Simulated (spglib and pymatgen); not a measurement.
```cif
data_Br4F20Ge2
_chemical_formula_sum 'Ge2 Br4 F20'
_space_group_name_H-M_alt 'P21/c'
_space_group_IT_number 14
_space_group_name_Hall '-P 2ybc'
_cell_length_a 5.00577
_cell_length_b 13.30659
_cell_length_c 6.41790
_cell_angle_alpha 90.000
_cell_angle_beta 115.329
_cell_angle_gamma 90.000
loop_
_atom_site_label
_atom_site_type_symbol
_atom_site_symmetry_multiplicity
_atom_site_Wyckoff_symbol
_atom_site_fract_x
_atom_site_fract_y
_atom_site_fract_z
_atom_site_occupancy
Ge1 Ge 2 a 0.00000 0.00000 0.00000 1
Br1 Br 4 e 0.32029 0.36406 0.16478 1
F1 F 4 e 0.00265 0.17732 0.42659 1
F2 F 4 e 0.54437 0.28280 0.09252 1
F3 F 4 e 0.01118 0.46418 0.22545 1
F4 F 4 e 0.27164 0.89933 0.04016 1
F5 F 4 e 0.28786 0.08354 0.15247 1
```

### Question
Decompose the zone-centre vibrations into irreducible representations and say which are IR or Raman active.

### Answer
Point group 2/m, 26 atoms in the primitive cell, 78 modes. Γ = 18Ag + 18Bg + 21Au + 21Bu. Acoustic: Au + 2Bu. IR active: 20Au + 19Bu. Raman active: 18Ag + 18Bg. Silent: none. (Labels as in phonopy's character tables, standard setting.)

The structure is the DFT-relaxed one (GGA, GGA+U or r2SCAN) of Materials Project entry mp-27218. (spglib and pymatgen; tolerance 0.01 Å.)
